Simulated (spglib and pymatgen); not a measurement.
Ho2Fe5Co12: hexagonal, a = 8.3536 Å, b = 8.3536 Å, c = 8.1194 Å, α = 90.00°, β = 90.00°, γ = 120.00°.

Q: Compute d for (021) and (-1 1 1) and their interplanar angle.

A: d(021) = 3.304 Å, d(-1 1 1) = 5.401 Å, angle between normals 52.3°; both lie in the zone [1 -1 2].

Q: Compute d for (-1 -1 2) and (1 0 -1) and their interplanar angle.

A: d(-1 -1 2) = 2.911 Å, d(1 0 -1) = 5.401 Å, angle between normals 158.1°; both lie in the zone [111].

Q: Compute d for (3 2 -1) and (1 -2 1) and their interplanar angle.

A: d(3 2 -1) = 1.626 Å, d(1 -2 1) = 3.714 Å, angle between normals 116.0°; both lie in the zone [0 -1 -2].

Structure: Materials Project mp-1197249, relaxed with DFT. (spglib and pymatgen; tolerance 0.01 Å.)
